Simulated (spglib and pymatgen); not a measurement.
```cif
data_Cs8Cu4F24Rb4
_chemical_formula_sum 'Cs8 Rb4 Cu4 F24'
_space_group_name_H-M_alt 'Fm-3m'
_space_group_IT_number 225
_space_group_name_Hall '-F 4 2 3'
_cell_length_a 9.26835
_cell_length_b 9.26835
_cell_length_c 9.26835
_cell_angle_alpha 90.000
_cell_angle_beta 90.000
_cell_angle_gamma 90.000
loop_
_atom_site_label
_atom_site_type_symbol
_atom_site_symmetry_multiplicity
_atom_site_Wyckoff_symbol
_atom_site_fract_x
_atom_site_fract_y
_atom_site_fract_z
_atom_site_occupancy
Cs1 Cs 8 c 0.25000 0.25000 0.25000 1
Rb1 Rb 4 b 0.50000 0.50000 0.50000 1
Cu1 Cu 4 a 0.00000 0.00000 0.00000 1
F1 F 24 e 0.00000 0.00000 0.20934 1
```

List the strongest reflections for Cu Kα1 radiation (λ = 1.54056 Å).

Simulated powder pattern, Cu Kα1, λ = 1.54056 Å (kinematic, ideal powder, no thermal factors, no anomalous dispersion; the 30 strongest lines at most, above 1 %, up to 2θ = 90°):

```
2θ (°)  I/Imax (%)          hkl
------  ----------  -----------
19.14          2.4        (200)
27.19          100        (220)
33.46           11        (222)
38.83           34        (400)
42.48          1.5        (331)
43.64          2.3        (420)
48.05           38        (422)
56.09           20        (440)
59.82          1.5  (442)+(600)
63.42           21        (620)
66.91          2.7        (622)
70.31          6.2        (444)
76.91           22        (642)
83.34          2.9        (800)
86.52          1.1  (820)+(644)
89.69           11  (822)+(660)
```

Structure: Materials Project mp-1206535, relaxed with DFT. By spglib and pymatgen, symprec 0.01 Å.
